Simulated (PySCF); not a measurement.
C5H6O2, SMILES C=CO[C@@H]1C=CO1.

Coordinates come from a ωB97X-D3(BJ)/def2-SVP optimisation. The structure was generated by enumeration; whether it is a known compound was not checked. The values are those of a single conformer.

Two levels are set side by side: PBE/def2-TZVP (PySCF) and CAM-B3LYP/def2-TZVP (PySCF). Same geometry, gas phase. Differences are taken from unrounded values.

```csv
quantity,CAM-B3LYP
orbital gap (eV),9.41
highest occupied level (eV),-8.23
lowest empty level (eV),1.18
dipole moment (D),1.11
mean polarisability (bohr³),63.0
```

**Question.** What does PBE give, and how far is it from CAM-B3LYP? (An estimate is asked for; the answer gives what the named calculation found.)

**Answer.** 
```csv
quantity,PBE,PBE minus CAM-B3LYP
orbital gap (eV),4.61,-4.80
highest occupied level (eV),-5.58,2.64
lowest empty level (eV),-0.97,-2.16
dipole moment (D),0.94,-0.17
mean polarisability (bohr³),65.5,2.5
```

PBE's occupied levels lie high since its potential decays too fast outside the molecule; exact exchange lowers them and widens the gap. PBE's more diffuse valence density responds more strongly to a field. Differences between two approximate levels are no errors against the true value.

Rough cost on one machine, each run with all the roots and properties that it gave: CAM-B3LYP against PBE within a factor of 2.
